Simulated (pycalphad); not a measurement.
Phase fractions of Mg-3.91Cu-3.58Zn (at.%)

Source of the numbers: pycalphad with the COST 507 light-alloy database (1999); pressure 1 atm. The database dates from 1999; later assessments differ in places, in temperatures and in the compounds included. Amounts are mole fractions of atoms. Diffusion is slow at the low end, where real alloys seldom reach equilibrium.

| T (K) | LIQUID | HCP_A3 | LAVES_C15 | CUMG2 |
|---|---|---|---|---|
| 870 | 1.000 | - | - | - |
| 830 | 0.668 | 0.332 | - | - |
| 790 | ___ | ___ | - | - |
| 750 | 0.369 | 0.631 | - | - |
| 710 | - | 0.887 | 0.099 | 0.015 |
| 670 | - | 0.885 | 0.099 | 0.016 |
| 630 | - | ___ | 0.099 | ___ |
| 590 | - | 0.882 | 0.100 | 0.018 |
| 550 | - | 0.881 | 0.100 | 0.020 |
| 510 | - | 0.879 | 0.100 | 0.021 |
| 470 | - | 0.878 | 0.100 | 0.023 |
| 430 | - | 0.876 | 0.099 | 0.024 |
| 390 | - | 0.875 | 0.099 | 0.026 |
| 350 | - | 0.874 | 0.098 | 0.029 |

Problem. What belongs in the gaps?

Solution. 
- 790, LIQUID: 0.472
- 790, HCP_A3: 0.528
- 630, HCP_A3: 0.883
- 630, CUMG2: 0.017

Database names, with the compositions (at.%) that they take in these runs: LAVES_C15: Zn 32-36 Mg 33 Cu 30-34; CUMG2: Mg 67 Cu 33. HCP_A3 is hcp.
